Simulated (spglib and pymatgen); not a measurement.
SmCd: a form to analyse

The cell below is in an arbitrary setting: basis, origin, orientation and order of atoms are not standard.

```yaml
crystal:
  lattice:
    - [3.79929, 3.79929, 3.79929]
    - [0.00000, 3.79929, 0.00000]
    - [-3.79929, 0.00000, 3.79929]
  atoms:
    - { symbol: Cd, position: [0.52805, 0.14192, 0.64017] }
    - { symbol: Cd, position: [0.02805, 0.64192, 0.14017] }
    - { symbol: Sm, position: [0.02805, 0.14192, 0.64017] }
    - { symbol: Sm, position: [0.52805, 0.64192, 0.14017] }
```

Q: What is the symmetry of this crystal? Give space group, standard cell and sites.

A: Cubic, point group m-3m, Pearson symbol cP2, CsCl type structure; the primitive cell holds 2 atoms. Sites, in one of the equivalent choices of origin:

Space group Pm-3m (No. 221); a = b = c = 3.799 Å, α = β = γ = 90.00°

```csv
atom,site,symmetry,x,y,z
Sm,1b,m-3m,0.5000,0.5000,0.5000
Cd,1a,m-3m,0.0000,0.0000,0.0000
```

Structure: Materials Project mp-572, relaxed with DFT. (spglib and pymatgen; tolerance 0.01 Å.)
